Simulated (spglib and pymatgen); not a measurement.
TlCr(SO4)2 in P321

Space group P321 (No. 150); a = b = 4.946 Å, c = 8.710 Å, α = β = 90.00°, γ = 120.00°

```tsv
atom	site	symmetry	x	y	z
Cr	1a	32.	0.0000	0.0000	0.0000
Tl	1b	32.	0.0000	0.0000	0.5000
S	2d	3..	0.3333	0.6667	0.2047
O	6g	1	0.0929	0.3525	0.1476
O	2d	3..	0.3333	0.6667	0.3725
```

### Question
Do the factor-group analysis of the Γ-point phonons.

### Answer
Point group 32, 12 atoms in the primitive cell, 36 modes. Γ = 5A1 + 7A2 + 12E. Acoustic: A2 + E. IR active: 6A2 + 11E. Raman active: 5A1 + 11E. Silent: none. (Labels as in phonopy's character tables, standard setting.)

Structure: Materials Project mp-1208041, relaxed with DFT. Worked out with spglib and pymatgen to 0.01 Å.
